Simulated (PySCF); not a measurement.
Gas-phase reaction: 4 BF(OH)2 + BHF2 = 3 HBO2 + H2 + 2 BF3.H2O

Energies from PySCF, thermal terms from the rigid-rotor harmonic-oscillator model, ideal gas at 1 bar. † marks an energy on the PBE0/def2-TZVP geometry and frequencies; other levels use their own. MP2 and CCSD(T) freeze the core. 6-31G* has spherical d functions here. All species are closed-shell singlets. B3LYP is the form with VWN-RPA correlation. Adducts (BF3.H2O) have no counterpoise correction, and HF, PBE, BLYP, B3LYP and PBE0 lack dispersion. BF(OH)2, BF3.H2O: computed as isolated molecules; such fragments, hydroxides, amides, oligomers or adducts are transient or little studied in the gas. MP2 isn't extrapolated to the basis-set limit; its ΔH°(298 K) is 425.6 kJ in def2-SVP and 458.4 kJ in def2-TZVPP. CCSD(T) isn't extrapolated to the basis-set limit; its ΔH°(298 K) is 442.1 kJ in def2-SVP and 476.4 kJ in def2-TZVPP. The harmonic model lacks anharmonicity and excited electronic states, which grow with temperature; levels with a mode under 35 cm⁻¹ are left out. Internal rotation in BF(OH)2, BF3.H2O is treated as a harmonic vibration of one conformer, which makes the entropy rough.

| level | ΔE electronic, kJ | ΔH°(298 K), kJ | ΔS°(298 K), J/K | ΔG°(1800 K), kJ |
|---|---|---|---|---|
| B3LYP/6-31G* | 480 | 446 | 150 | 141 |
| CCSD(T)/def2-TZVPP† | 511 | 476 | 152 | 169 |
| MP2/def2-SVP† | 460 | 426 | 152 | 118 |
| MP2/def2-TZVPP† | 493 | 458 | 152 | 151 |
| PBE/def2-SVP | 476 | 443 | 140 | 159 |
| PBE0/def2-QZVP† | 537 | 502 | 152 | 195 |
| PBE0/def2-SVP† | 525 | 491 | 152 | 184 |
| PBE0/def2-TZVP | 533 | 499 | 152 | 192 |
| r2SCAN/def2-TZVP† | 512 | 477 | 152 | 170 |
ΔH° is lowest at MP2/def2-SVP† and highest at PBE0/def2-QZVP†. No reference value is set beside these.
